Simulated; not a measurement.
Migration barriers of vacancies in oxides: PBE bands (plane waves to 420 eV, PAW, climbing-image NEB) beside r2SCAN single points (500 eV) at the PBE geometries. Forward barriers of single hops from the lowest site run, static nuclei, no finite-size correction. The rows are a random draw from the bands that converged and passed our checks of state and shape. Saddle orders were checked for a part of the study's bands only and are not shown. Vacancies start on their lattice site; split forms were not set up. Charge states are imposed.

```csv
Defect,Route,"Hop (Å), direction in the unit cell","End over start, densest mesh run (eV)",Cell and PBE mesh,r2SCAN k-points,PBE (eV)
"O vacancy in bixbyite In2O3, charge +2",a nearby O jumps into the vacancy,"2.57 along (-0.04, -0.04, 0.24)",0.00,"80 sites, one k-point at (0.250, 0.250, 0.250)",same mesh,1.11
"Sn vacancy in rutile SnO2, charge -4",a nearby Sn jumps into the vacancy,"3.07 along (0.00, 0.00, -0.95)",0.00,"72 sites, one k-point at (0.250, 0.250, 0.250)",same mesh,2.71
"O vacancy in alpha Ga2O3, charge +2",a nearby O jumps into the vacancy,"2.68 along (-0.31, -0.34, -0.15)",0.00,"120 sites, Γ",same mesh,1.22
"O vacancy in wurtzite ZnO, charge +2",a nearby O jumps into the vacancy,"3.27 along (-0.99, -1.00, 0.00)",0.00,"72 sites, one k-point at (0.125, 0.250, 0.250)",same mesh,1.31
"O vacancy in theta Al2O3, charge +2",a nearby O jumps into the vacancy (strongly reconstructed ends),"2.31 along (-0.01, 0.00, -0.41)",0.06,"120 sites, Γ",same mesh,1.89
"O vacancy in beta Ga2O3, charge +2",a nearby O jumps into the vacancy (strongly reconstructed ends),"3.02 along (0.17, -0.50, -0.17)",0.94,"120 sites, Γ",same mesh,1.81
"N vacancy in Si2N2O (Cmc2_1), charge +1",a nearby N jumps into the vacancy,"2.77 along (-0.06, -0.49, 0.00)",0.00,"80 sites, Γ",same mesh,3.90
"O vacancy in corundum, charge 0",a nearby O jumps into the vacancy,"2.74 along (0.36, 0.02, -0.17)",0.00,"120 sites, Γ",same mesh,3.96
```

Task: What does r2SCAN give for each row, and how does it differ from PBE over these rows?

Result: In the order of the rows: 1.13, 2.90, 1.42, 1.57, 1.89, 2.00, 4.24, 4.44 eV. Against PBE it lies higher in 6 of 8 rows and lower in 0 (differences over 0.03 eV). The mean difference is +0.21 eV (median +0.19) and the mean size 0.21 eV; the largest, +0.48 eV, is in row 8.
